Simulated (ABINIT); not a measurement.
An input for ABINIT 10.8.3 (BAs (F-43m)):

```
acell 3*1.0 Angstrom
rprim 
  -0.000000000000 2.388500000000 2.388500000000
  2.388500000000 -0.000000000000 2.388500000000
  2.388500000000 2.388500000000 -0.000000000000
ntypat 2
znucl 5 33
natom 2
typat 1 2
xred 
  0.000000000000 0.000000000000 0.000000000000
  0.250000000000 0.250000000000 0.250000000000
pp_dirpath "pseudos"
pseudos "B.upf, As.upf"
ecut 44
ngkpt 6 6 6
nshiftk 1
shiftk 0 0 0
kptopt 1
chksymbreak 0
istwfk *1
occopt 1
irdwfk 1
optdriver 3
nband 95
ecuteps 6.6
inclvkb 2
awtr 1
symchi 1
irdqps 1
gwcalctyp 10
nqptdm 15
qptdm 
  0.1666666667 0.0000000000 0.0000000000
  0.3333333333 0.0000000000 0.0000000000
  0.5000000000 0.0000000000 0.0000000000
  0.1666666667 0.1666666667 0.0000000000
  0.3333333333 0.1666666667 0.0000000000
  0.5000000000 0.1666666667 0.0000000000
  -0.3333333333 0.1666666667 0.0000000000
  -0.1666666667 0.1666666667 0.0000000000
  0.3333333333 0.3333333333 0.0000000000
  0.5000000000 0.3333333333 0.0000000000
  -0.3333333333 0.3333333333 0.0000000000
  0.5000000000 0.5000000000 0.0000000000
  0.5000000000 0.3333333333 0.1666666667
  -0.3333333333 0.3333333333 0.1666666667
  -0.3333333333 0.5000000000 0.1666666667
indata_prefix "in"
outdata_prefix "out"
tmpdata_prefix "tmp"
```

```sh
OMP_NUM_THREADS=1 mpirun -n 4 abinit run.abi > log; mrgscr < mrgscr.stdin
```

Question: Estimate wall time and host memory on 4 MPI ranks of Arm Neoverse V1, shared host.

It took 2.5 min; on shared hardware allow 76 s to 5 min. Peak host memory was 1.1 GiB.

[Paths, hosts, dates, memory and timing lines, banners, echoed tables and standing remarks are left out of the program output.]

[Logs are printed without paths, hosts, clocks, repeated set-up lines and the standing remarks that a program may print on its own settings, such as how far it seeks lower states.]

[Runs of the session that timed out or met a known fault of the program may be left out.]

[Hosts, paths, dates, database ids (printed as entryN), source tags and the programs' standing remarks are cut or masked in the printed files.]

[G0W0 gaps are taken among the corrected bands and points alone; a level outside them can change the order at an edge.]

[Where the unnamed code stands beside ABINIT at settings called matched, ABINIT's density can come from a denser mesh and the files from another edition; pairs whose starting gaps differed by over 0.03 eV were left out, so agreement reads better than it is.]
